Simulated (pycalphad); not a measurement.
## Phase fractions of Mg-9.15Al-2.54Li (at.%)

All values are pycalphad results on the COST 507 light-alloy database (1999) (1 atm), not direct measurements. These are 1990s assessments: newer ones move some temperatures and phases. Phase fractions are per mole of atoms. Kinetics are ignored, which matters at the lower temperatures.

| T (K) | LIQUID | HCP_A3 | ALMG_GAMMA | ALLI |
|---|---|---|---|---|
| 875 | 1.000 | - | - | - |
| 850 | 0.702 | 0.298 | - | - |
| 825 | 0.432 | 0.568 | - | - |
| 800 | 0.272 | 0.728 | - | - |
| 775 | 0.158 | 0.842 | - | - |
| 750 | 0.066 | 0.934 | - | - |
| 725 | - | 1.000 | - | - |
| 625 | - | 1.000 | - | - |
| 600 | - | 0.984 | 0.016 | - |
| 575 | - | 0.949 | 0.047 | 0.004 |
| 550 | - | 0.914 | 0.068 | 0.018 |
| 525 | - | 0.887 | 0.085 | 0.029 |
| 500 | - | 0.866 | 0.098 | 0.036 |
| 475 | - | 0.849 | 0.109 | 0.042 |
| 450 | - | 0.836 | 0.119 | 0.045 |
| 425 | - | 0.825 | 0.127 | 0.048 |
| 400 | - | 0.816 | 0.134 | 0.049 |
| 375 | - | 0.809 | 0.140 | 0.050 |
| 350 | - | 0.804 | 0.145 | 0.051 |

Database names, with the compositions (at.%) that they take in these runs: ALMG_GAMMA: Mg 59 Al 41; ALLI: Al 51 Li 49 Mg 0. HCP_A3 is hcp.
